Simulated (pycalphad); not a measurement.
## Mg-Al-Mn at 925 K

Computed with pycalphad from the COST 507 light-alloy database (1999), at 1 atm. These are 1990s assessments: newer ones move some temperatures and phases. Amounts are mole fractions of atoms.

Problem. What is the equilibrium state of Mg-7.049Al-0.4478Mn (wt.%)?

Solution. liquid 0.999 (7.0 Al, 0.37 Mn wt.%); AL8MN5_D810 0.001 (33.1 Al, 66.9 Mn wt.%).

Problem. What is the equilibrium state of Mg-12.35Al-1.814Mn (wt.%)?

Solution. liquid 0.986 (11.8 Al, 0.33 Mn wt.%); AL8MN5_D810 0.014 (35.7 Al, 64.3 Mn wt.%).

Problem. What is the equilibrium state of Mg-11.15Al-18.99Mn (wt.%)?

Solution. liquid 0.837 (5.8 Al, 0.40 Mn wt.%); β-Mn 0.143 (26.0 Al, 74.0 Mn wt.%); AL8MN5_D810 0.020 (32.4 Al, 67.6 Mn wt.%).

Problem. What is the equilibrium state of Mg-8.562Al-22.3Mn (wt.%)?

Solution. liquid 0.822 (3.0 Al, 0.47 Mn wt.%); β-Mn 0.178 (22.5 Al, 77.5 Mn wt.%).

Database names, with the compositions (at.%) that they take in these runs: AL8MN5_D810: Al 49-53 Mn 47-51.
